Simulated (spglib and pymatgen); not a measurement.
RbFeS$_{2}$ in Immm

Space group Immm (No. 71); a = 5.349 Å, b = 6.812 Å, c = 11.531 Å, α = β = γ = 90.00°

```
atom  site  symmetry       x       y       z
----  ----  --------  ------  ------  ------
Rb      4i       mm2  0.0000  0.0000  0.3261
Fe      4e       2mm  0.2502  0.0000  0.0000
S       4j       mm2  0.5000  0.0000  0.1530
S       4g       m2m  0.0000  0.2555  0.0000
```

In the conventional cell, repeated periodically, the S atom at (0.0000, 0.2555, 0.0000) of the first cell is removed; no atom relaxes.

**Question.** Which space group has the crystal after this change?

**Answer.** Orthorhombic, point group mm2 (order 4, from 8), Pearson symbol oP15. Geometry alone; nothing is said of energy. Sites in one of the equivalent settings:

Space group Pmm2 (No. 25); a = 5.349 Å, b = 11.531 Å, c = 6.812 Å, α = 90.00°, β = 90.00°, γ = 90.00°

```csv
atom,site,symmetry,x,y,z
Rb,2h,m..,0.5000,0.1739,0.5000
Rb,2g,m..,0.0000,0.3261,0.0000
Fe,2e,.m.,0.2502,0.0000,0.0000
S,2g,m..,0.0000,0.3470,0.5000
S,2h,m..,0.5000,0.1530,0.0000
S,1a,mm2,0.0000,0.0000,0.2555
Fe,2f,.m.,0.2498,0.5000,0.5000
S,1d,mm2,0.5000,0.5000,0.7555
S,1d,mm2,0.5000,0.5000,0.2445
```

Structure: Materials Project mp-1078517, relaxed with DFT. (spglib and pymatgen; tolerance 0.01 Å.)
